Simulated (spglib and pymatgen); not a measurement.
## TbGa$_{5}$Co in P4/mmm

Space group P4/mmm (No. 123); a = b = 4.177 Å, c = 6.778 Å, α = β = γ = 90.00°

```csv
atom,site,symmetry,x,y,z
Tb,1a,4/mmm,0.0000,0.0000,0.0000
Ga,4i,2mm.,0.0000,0.5000,0.3123
Ga,1c,4/mmm,0.5000,0.5000,0.0000
Co,1b,4/mmm,0.0000,0.0000,0.5000
```

Problem. How many optical modes are there at Γ, of which symmetry, and which show in IR and Raman spectra?

Solution. Point group 4/mmm, 7 atoms in the primitive cell, 21 modes. Γ = A1g + B1g + 2Eg + 4A2u + B2u + 5Eu. Acoustic: A2u + Eu. IR active: 3A2u + 4Eu. Raman active: A1g + B1g + 2Eg. Silent: B2u. (Labels as in phonopy's character tables, standard setting.)

Structure: Materials Project mp-1025288, relaxed with DFT. Worked out with spglib and pymatgen to 0.01 Å.
